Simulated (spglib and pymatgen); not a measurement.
Zr2AlFe3: a form to analyse

```yaml
crystal:
  lattice:
    - [2.51529, 1.45220, 4.19559]
    - [-2.51529, 1.45220, 4.19559]
    - [0.00000, -2.90441, 4.19559]
  atoms:
    - { symbol: Zr, position: [0.12220, 0.12220, 0.12220] }
    - { symbol: Zr, position: [0.87780, 0.87780, 0.87780] }
    - { symbol: Al, position: [0.50000, 0.50000, 0.50000] }
    - { symbol: Fe, position: [0.00000, 0.50000, 0.50000] }
    - { symbol: Fe, position: [0.50000, 0.00000, 0.50000] }
    - { symbol: Fe, position: [0.50000, 0.50000, 0.00000] }
```

**Question.** Give the reciprocal lattice vectors (with 2π) and the volume of the Brillouin zone.

**Answer.** rows in 1/Å:
```
 1.2490   0.7211   0.4992
-1.2490   0.7211   0.4992
 0.0000  -1.4422   0.4992
```

Zone volume 2.698 Å⁻³.

**Question.** Reduce the Γ-centred 11×11×11 Monkhorst–Pack mesh by symmetry and time reversal: how many points are left?

**Answer.** 146 of 1331.

Structure: Materials Project mp-1215552, relaxed with DFT. Worked out with spglib and pymatgen to 0.01 Å.
